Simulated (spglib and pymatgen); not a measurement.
# Zr$_{3}$As$_{2}$ structure problem

```yaml
crystal:
  lattice:
    - [10.58756, 0.00000, 0.00000]
    - [0.00000, 3.76391, 0.00000]
    - [0.00000, 0.00000, 10.14826]
  atoms:
    - { symbol: Zr, position: [0.21526, 0.75000, 0.20371] }
    - { symbol: Zr, position: [0.78474, 0.25000, 0.79629] }
    - { symbol: Zr, position: [0.28474, 0.25000, 0.70371] }
    - { symbol: Zr, position: [0.71526, 0.75000, 0.29629] }
    - { symbol: Zr, position: [0.12419, 0.25000, 0.43253] }
    - { symbol: Zr, position: [0.87581, 0.75000, 0.56747] }
    - { symbol: Zr, position: [0.37581, 0.75000, 0.93253] }
    - { symbol: Zr, position: [0.62419, 0.25000, 0.06747] }
    - { symbol: Zr, position: [0.04428, 0.75000, 0.87460] }
    - { symbol: Zr, position: [0.95572, 0.25000, 0.12540] }
    - { symbol: Zr, position: [0.45572, 0.25000, 0.37460] }
    - { symbol: Zr, position: [0.54428, 0.75000, 0.62540] }
    - { symbol: As, position: [0.30570, 0.75000, 0.49924] }
    - { symbol: As, position: [0.69430, 0.25000, 0.50076] }
    - { symbol: As, position: [0.19430, 0.25000, 0.99924] }
    - { symbol: As, position: [0.80570, 0.75000, 0.00076] }
    - { symbol: As, position: [0.97217, 0.75000, 0.32087] }
    - { symbol: As, position: [0.02783, 0.25000, 0.67913] }
    - { symbol: As, position: [0.52783, 0.25000, 0.82087] }
    - { symbol: As, position: [0.47217, 0.75000, 0.17913] }
```

Write the same structure as an XYZ file.


```xyz
20
Lattice="10.5876 0.0000 0.0000 0.0000 3.7639 0.0000 0.0000 0.0000 10.1483" Properties=species:S:1:pos:R:3 pbc="T T T"
Zr     2.2791     2.8229     2.0673
Zr     8.3085     0.9410     8.0810
Zr     3.0147     0.9410     7.1414
Zr     7.5729     2.8229     3.0068
Zr     1.3149     0.9410     4.3894
Zr     9.2727     2.8229     5.7588
Zr     3.9789     2.8229     9.4636
Zr     6.6086     0.9410     0.6847
Zr     0.4688     2.8229     8.8757
Zr    10.1187     0.9410     1.2726
Zr     4.8250     0.9410     3.8015
Zr     5.7626     2.8229     6.3467
As     3.2366     2.8229     5.0664
As     7.3509     0.9410     5.0818
As     2.0572     0.9410    10.1405
As     8.5304     2.8229     0.0077
As    10.2929     2.8229     3.2563
As     0.2947     0.9410     6.8920
As     5.5884     0.9410     8.3304
As     4.9991     2.8229     1.8179
```

Structure: Materials Project mp-972228, relaxed with DFT. (spglib and pymatgen; tolerance 0.01 Å.)
